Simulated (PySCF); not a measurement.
Gas-phase reaction: (CH3)3SiF + 4 CH3SiH → 3 vinylsilane + CHF + 2 SiH3

Computed with PySCF (xtb for GFN2) and rigid-rotor harmonic-oscillator thermochemistry at 1 bar. † marks an energy on the PBE0/def2-TZVP geometry and frequencies; other levels use their own. Open shells (unrestricted): SiH3 (multiplicity 2); the rest are closed-shell singlets. GFN2 has no spin-polarisation term. CH3SiH, CHF: computed as isolated molecules; such fragments, hydroxides, amides, oligomers or adducts are transient or little studied in the gas.

HF/def2-TZVP† gives ΔH°(298 K) = 365 kJ.

### Question
What do GFN2-xTB, LDA/def2-TZVP†, PBE0/def2-TZVP give?

### Answer
GFN2-xTB: 380 kJ; LDA/def2-TZVP†: 626 kJ; PBE0/def2-TZVP: 546 kJ. For scale, ΔH°(298 K) is 365 kJ at this level, 579 kJ at ωB97M-V/def2-TZVP†, and runs from 365 to 626 kJ over the 18 levels computed.
